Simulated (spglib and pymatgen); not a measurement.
The cell below is in an arbitrary setting: basis, origin, orientation and order of atoms are not standard.

```
CELL_PARAMETERS angstrom
    -15.49428     8.94563     5.81539
     10.32952     0.00000     0.00000
      5.16476     8.94563     0.00000
ATOMIC_POSITIONS crystal
  Ge 0.89702 0.35939 0.34055
  Ge 0.04752 0.99372 0.52339
  Ge 0.55662 0.34525 0.34762
  Pr 0.14032 0.72125 0.86442
  Pr 0.14032 0.61315 0.45482
  Pr 0.14032 0.20355 0.97252
  Pr 0.63172 0.95465 0.83882
  Pr 0.63172 0.46995 0.73172
  Pr 0.63172 0.06175 0.24702
  S  0.65842 0.13505 0.48932
  S  0.89662 0.46655 0.82112
  S  0.40302 0.95965 0.72632
  S  0.14592 0.02445 0.83622
  S  0.40302 0.26315 0.35452
  S  0.89662 0.83875 0.75282
  S  0.89662 0.77045 0.44892
  S  0.65842 0.79235 0.41612
  S  0.42262 0.74392 0.14829
  S  0.40302 0.89135 0.42282
  S  0.65842 0.71915 0.83202
  S  0.93072 0.09345 0.97352
  S  0.14592 0.60175 0.17982
  S  0.14592 0.94535 0.25892
```

**Question.** Determine the space group and list the independent atoms.

**Answer.** Trigonal, point group 3, Pearson symbol hP23; the primitive cell holds 23 atoms. Sites, in one of the equivalent choices of origin:

Space group P3 (No. 143); a = 10.330 Å, b = 10.330 Å, c = 5.815 Å, α = 90.00°, β = 90.00°, γ = 120.00°

| atom | site | symmetry | x | y | z |
|---|---|---|---|---|---|
| Pr | 3d | 1 | 0.3091 | 0.1005 | 0.7566 |
| Pr | 3d | 1 | 0.0255 | 0.5663 | 0.2480 |
| Ge | 1a | 3.. | 0.0000 | 0.0000 | 0.1729 |
| Ge | 1b | 3.. | 0.3333 | 0.6667 | 0.6638 |
| Ge | 1c | 3.. | 0.6667 | 0.3333 | 0.5133 |
| S | 3d | 1 | 0.1467 | 0.2251 | 0.0193 |
| S | 3d | 1 | 0.1865 | 0.4413 | 0.5129 |
| S | 1a | 3.. | 0.0000 | 0.0000 | 0.5470 |
| S | 1b | 3.. | 0.3333 | 0.6667 | 0.0389 |
| S | 3d | 1 | 0.4138 | 0.1703 | 0.2747 |
| S | 3d | 1 | 0.5785 | 0.0779 | 0.7622 |

Structure: Materials Project mp-1219880, relaxed with DFT. Analysis: spglib and pymatgen, 0.01 Å.
